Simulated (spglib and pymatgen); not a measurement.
Space group Pc (No. 7); a = 14.687 Å, b = 4.655 Å, c = 15.178 Å, α = γ = 90.00°, β = 120.77°

```tsv
atom	site	symmetry	x	y	z
Rb	2a	1	0.2836	0.4267	0.3727
Rb	2a	1	0.0332	0.1348	0.9519
Rb	2a	1	0.7875	0.4100	0.1223
Rb	2a	1	0.5336	0.0210	0.7014
H	2a	1	0.2858	0.0359	0.6761
H	2a	1	0.5327	0.4314	0.4000
H	2a	1	0.0421	0.5858	0.1448
H	2a	1	0.7811	0.0311	0.4241
S	2a	1	0.2813	0.5320	0.1155
S	2a	1	0.5370	0.0074	0.9586
S	2a	1	0.0357	0.0257	0.7145
S	2a	1	0.7870	0.4575	0.3675
O	2a	1	0.3155	0.2353	0.7042
O	2a	1	0.2457	0.2846	0.1516
O	2a	1	0.1949	0.6565	0.0206
O	2a	1	0.3764	0.4689	0.1105
O	2a	1	0.9396	0.1130	0.7142
O	2a	1	0.0308	0.2697	0.1791
O	2a	1	0.1323	0.0906	0.8123
O	2a	1	0.0411	0.2056	0.6274
O	2a	1	0.4979	0.2361	0.3722
O	2a	1	0.5731	0.2448	0.9188
O	2a	1	0.6237	0.1151	0.5539
O	2a	1	0.4437	0.0841	0.9648
O	2a	1	0.8750	0.3348	0.3601
O	2a	1	0.8195	0.7150	0.4339
O	2a	1	0.6912	0.5021	0.2673
O	2a	1	0.7574	0.2342	0.4285
```

Q: Decompose the zone-centre vibrations into irreducible representations and say which are IR or Raman active.

A: Point group m, 56 atoms in the primitive cell, 168 modes. Γ = 84A' + 84A''. Acoustic: 2A' + A''. IR active: 82A' + 83A''. Raman active: 82A' + 83A''. Silent: none. (Labels as in phonopy's character tables, standard setting.)

Coordinates from mp-1197989 of the Materials Project (computed, not measured). Worked out with spglib and pymatgen to 0.01 Å.
